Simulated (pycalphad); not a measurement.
**Effect of Sn content in Zr-Sn**

Source of the numbers: pycalphad with the COST 507 light-alloy database (1999); pressure 1 atm. These are 1990s assessments: newer ones move some temperatures and phases. Phase fractions are per mole of atoms. Kinetics are ignored, which matters at the lower temperatures.

### Question
One of these alloys has its liquidus at 1634 °C, its solidus at 1595 °C, and holds SNZR4 0.91, HCP_A3 0.09 at 577 °C. Which?
A. Zr-11.6Sn (wt.%)
B. Zr-17.17Sn (wt.%)
C. Zr-22.59Sn (wt.%)
D. Zr-8.759Sn (wt.%)

### Answer
C, Zr-22.59Sn (wt.%). The others: Zr-8.759Sn (wt.%), liquidus 1726, solidus 1688; Zr-11.6Sn (wt.%), liquidus 1686, solidus 1656; Zr-17.17Sn (wt.%), liquidus 1626, solidus 1610

Database names, with the compositions (at.%) that they take in these runs: SNZR4: Zr 80 Sn 20. HCP_A3 is hcp.
